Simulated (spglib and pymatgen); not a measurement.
**Nd(AgGe)₂ in I4/mmm**

Space group I4/mmm (No. 139); a = b = 4.2813 Å, c = 11.0714 Å, α = β = γ = 90.00°

```json
[
 {"atom": "Nd", "site": "2a", "symmetry": "4/mmm", "x": "0.0000", "y": "0.0000", "z": "0.0000"},
 {"atom": "Ag", "site": "4d", "symmetry": "-4m2", "x": "0.0000", "y": "0.5000", "z": "0.2500"},
 {"atom": "Ge", "site": "4e", "symmetry": "4mm", "x": "0.0000", "y": "0.0000", "z": "0.3904"}
]
```

Q: List all atoms of the conventional cell.

A: 10 atoms, in fractional coordinates:

```csv
atom,x,y,z
Nd,0.0000,0.0000,0.0000
Nd,0.5000,0.5000,0.5000
Ag,0.0000,0.5000,0.2500
Ag,0.0000,0.5000,0.7500
Ag,0.5000,0.0000,0.2500
Ag,0.5000,0.0000,0.7500
Ge,0.0000,0.0000,0.3904
Ge,0.0000,0.0000,0.6096
Ge,0.5000,0.5000,0.1096
Ge,0.5000,0.5000,0.8904
```

The structure is the DFT-relaxed one (GGA, GGA+U or r2SCAN) of Materials Project entry mp-4229. (spglib and pymatgen; tolerance 0.01 Å.)
